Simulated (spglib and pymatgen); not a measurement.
# CdCo₃N in Pm-3m

Space group Pm-3m (No. 221); a = b = c = 3.855 Å, α = β = γ = 90.00°

| atom | site | symmetry | x | y | z |
|---|---|---|---|---|---|
| Cd | 1a | m-3m | 0.0000 | 0.0000 | 0.0000 |
| Co | 3c | 4/mm.m | 0.0000 | 0.5000 | 0.5000 |
| N | 1b | m-3m | 0.5000 | 0.5000 | 0.5000 |

The cell is strained by +2 % along [010]; perpendicular directions and fractional coordinates are kept.

Problem. What space group results, and how do the sites split?

Solution. Tetragonal, point group 4/mmm (order 16, from 48), Pearson symbol tP5. (No energy is implied.) Sites in one of the equivalent settings:

Space group P4/mmm (No. 123); a = b = 3.855 Å, c = 3.932 Å, α = β = γ = 90.00°

```json
[
 {"atom": "Cd", "site": "1a", "symmetry": "4/mmm", "x": "0.0000", "y": "0.0000", "z": "0.0000"},
 {"atom": "Co", "site": "2e", "symmetry": "mmm.", "x": "0.0000", "y": "0.5000", "z": "0.5000"},
 {"atom": "Co", "site": "1c", "symmetry": "4/mmm", "x": "0.5000", "y": "0.5000", "z": "0.0000"},
 {"atom": "N", "site": "1d", "symmetry": "4/mmm", "x": "0.5000", "y": "0.5000", "z": "0.5000"}
]
```

The structure is the DFT-relaxed one (GGA, GGA+U or r2SCAN) of Materials Project entry mp-1017553. Analysis: spglib and pymatgen, 0.01 Å.
